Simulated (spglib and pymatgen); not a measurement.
Space group P6₃/mmc (No. 194); a = b = 6.2498 Å, c = 9.9740 Å, α = β = 90.00°, γ = 120.00°

| atom | site | symmetry | x | y | z |
|---|---|---|---|---|---|
| Yb | 4f | 3m. | 0.3333 | 0.6667 | 0.0615 |
| Mg | 6h | mm2 | 0.3376 | 0.1688 | 0.2500 |
| Mg | 2a | -3m. | 0.0000 | 0.0000 | 0.0000 |

Task: List all atoms of the conventional cell.

Result: 12 atoms, in fractional coordinates:

```
atom       x       y       z
----  ------  ------  ------
Yb    0.3333  0.6667  0.0615
Yb    0.3333  0.6667  0.4385
Yb    0.6667  0.3333  0.5615
Yb    0.6667  0.3333  0.9385
Mg    0.1688  0.3376  0.7500
Mg    0.1688  0.8312  0.7500
Mg    0.3376  0.1688  0.2500
Mg    0.6624  0.8312  0.7500
Mg    0.8312  0.1688  0.2500
Mg    0.8312  0.6624  0.2500
Mg    0.0000  0.0000  0.0000
Mg    0.0000  0.0000  0.5000
```

Structure: Materials Project mp-2096, relaxed with DFT. (spglib and pymatgen; tolerance 0.01 Å.)
